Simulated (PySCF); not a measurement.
Gas-phase reaction: 2 CHClF2 + 2 C3H6 (propylene) = 2 CH2CF2 + 2 Cl + C4H10 (n-butane)

Computed with PySCF (xtb for GFN2) and rigid-rotor harmonic-oscillator thermochemistry at 1 bar. † marks an energy on the PBE0/def2-TZVP geometry and frequencies; other levels use their own. CCSD(T) freezes the core. 6-31G* has spherical d functions here. Open shells (unrestricted): Cl (multiplicity 2); the rest are closed-shell singlets. GFN2 has no spin-polarisation term. Spin-orbit splitting is ignored; it lowers the true energy and changes the entropy of Cl. B3LYP is the form with VWN-RPA correlation. CCSD(T) isn't extrapolated to the basis-set limit.

```
level               ΔH°(298 K), kJ
------------------  --------------
B3LYP/6-31G*                   292
BLYP/def2-TZVP†                332
CCSD(T)/def2-SVP†              ___
GFN2-xTB                       ___
HF/6-31G*                      159
PBE/def2-TZVP†                 360
PBE0/def2-SVP†                 ___
ωB97X-V/def2-TZVP†             ___
```

Task: Some entries are withheld; supply them.

Result: 
- CCSD(T)/def2-SVP†, ΔH°(298 K), kJ: 279
- GFN2-xTB, ΔH°(298 K), kJ: 265
- PBE0/def2-SVP†, ΔH°(298 K), kJ: 315
- ωB97X-V/def2-TZVP†, ΔH°(298 K), kJ: 342
